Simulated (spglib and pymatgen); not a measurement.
Space group P2₁2₁2₁ (No. 19); a = 7.472 Å, b = 7.754 Å, c = 8.543 Å, α = β = γ = 90.00°

| atom | site | symmetry | x | y | z |
|---|---|---|---|---|---|
| K | 4a | 1 | 0.1171 | 0.4612 | 0.2591 |
| V | 4a | 1 | 0.1170 | 0.0521 | 0.6181 |
| P | 4a | 1 | 0.6232 | 0.3133 | 0.0963 |
| O | 4a | 1 | 0.1775 | 0.0992 | 0.0595 |
| O | 4a | 1 | 0.5681 | 0.1266 | 0.0588 |
| O | 4a | 1 | 0.4716 | 0.4134 | 0.1849 |
| O | 4a | 1 | 0.0836 | 0.1935 | 0.4788 |
| O | 4a | 1 | 0.2761 | 0.1752 | 0.7784 |

Q: Generate every atomic position in the conventional cell.

A: 32 atoms, in fractional coordinates:

```
atom       x       y       z
----  ------  ------  ------
K     0.1171  0.4612  0.2591
K     0.3829  0.5388  0.7591
K     0.6171  0.0388  0.7409
K     0.8829  0.9612  0.2409
V     0.1170  0.0521  0.6181
V     0.3830  0.9479  0.1181
V     0.6170  0.4479  0.3819
V     0.8830  0.5521  0.8819
P     0.1232  0.1867  0.9037
P     0.3768  0.8133  0.4037
P     0.6232  0.3133  0.0963
P     0.8768  0.6867  0.5963
O     0.1775  0.0992  0.0595
O     0.3225  0.9008  0.5595
O     0.6775  0.4008  0.9405
O     0.8225  0.5992  0.4405
O     0.0681  0.3734  0.9412
O     0.4319  0.6266  0.4412
O     0.5681  0.1266  0.0588
O     0.9319  0.8734  0.5588
O     0.0284  0.5866  0.6849
O     0.4716  0.4134  0.1849
O     0.5284  0.9134  0.3151
O     0.9716  0.0866  0.8151
O     0.0836  0.1935  0.4788
O     0.4164  0.8065  0.9788
O     0.5836  0.3065  0.5212
O     0.9164  0.6935  0.0212
O     0.2239  0.8248  0.2784
O     0.2761  0.1752  0.7784
O     0.7239  0.6752  0.7216
O     0.7761  0.3248  0.2216
```

The structure is the DFT-relaxed one (GGA, GGA+U or r2SCAN) of Materials Project entry mp-559431. Worked out with spglib and pymatgen to 0.01 Å.
